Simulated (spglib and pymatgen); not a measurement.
K$_{3}$H(SO$_{4}$)$_{2}$: a form to analyse

Space group C2/c (No. 15); a = 15.0110 Å, b = 5.7769 Å, c = 9.9482 Å, α = γ = 90.00°, β = 102.85°

```
atom  site  symmetry       x       y       z
----  ----  --------  ------  ------  ------
K       4e         2  0.0000  0.2471  0.7500
K       8f         1  0.1925  0.2295  0.1523
H       4b        -1  0.0000  0.5000  0.0000
S       8f         1  0.1159  0.2764  0.4630
O       8f         1  0.3458  0.0222  0.5968
O       8f         1  0.1270  0.0585  0.3915
O       8f         1  0.0112  0.3205  0.4417
O       8f         1  0.3474  0.2397  0.3860
```

### Question
Which lines does a powder of this crystal give with neutron radiation (λ = 1.5401 Å)?

### Answer
Simulated powder pattern, neutron, λ = 1.5401 Å (kinematic, ideal powder, no thermal factors, coherent scattering alone; the 30 strongest lines at most, above 1 %, up to 2θ = 90°):

```tsv
2θ (°)	I/Imax (%)	hkl
18.19	37	(-1 1 1)
18.27	18	(002)
19.51	21	(111)
24.05	20	(-3 1 1)
24.30	37	(400)
27.02	26	(311)
27.04	24	(-4 0 2)
30.92	16	(020)
31.06	27	(-1 1 3)
36.81	38	(600)
36.86	100	(-2 2 2)
37.03	33	(004)
37.36	21	(511)+(-6 0 2)
39.61	27	(222)
39.71	19	(420)
39.72	20	(-4 0 4)
41.53	20	(-4 2 2)
41.72	25	(204)
46.44	32	(422)
51.31	18	(115)
56.61	20	(-3 3 3)
57.53	23	(-9 1 1)
59.17	24	(-8 2 2)
64.76	44	(-2 2 6)
65.12	27	(-8 2 4)
68.27	22	(-8 0 6)+(731)
72.32	19	(-11 1 3)
72.41	26	(913)+(-10 2 3)
88.28	20	(-6 2 8)
88.89	23	(-11 3 3)
```

Structure: Materials Project mp-23779, relaxed with DFT. Analysis: spglib and pymatgen, 0.01 Å.
